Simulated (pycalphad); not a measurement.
# Effect of Ti content in W-Ti

Source of the numbers: pycalphad with the COST 507 light-alloy database (1999); pressure 1 atm. No gas phase is included, though pure Ti would boil below 3688 K. The database dates from 1999; later assessments differ in places, in temperatures and in the compounds included. Phase fractions are per mole of atoms. Kinetics are ignored, which matters at the lower temperatures.

### Question
One of these alloys has its liquidus at 3681 K, its solidus at 3643 K, and holds bcc 1.00 at 1150 K. Which?
(A) W-0.2359Ti (wt.%)
(B) W-0.1176Ti (wt.%)
(C) W-0.475Ti (wt.%)
(D) W-0.963Ti (wt.%)
(E) W-0.355Ti (wt.%)

### Answer
A, W-0.2359Ti (wt.%). The others: W-0.1176Ti (wt.%), liquidus 3688, solidus 3669; W-0.355Ti (wt.%), liquidus 3674, solidus 3618; W-0.475Ti (wt.%), liquidus 3667, solidus 3593; W-0.963Ti (wt.%), liquidus 3640, solidus 3494
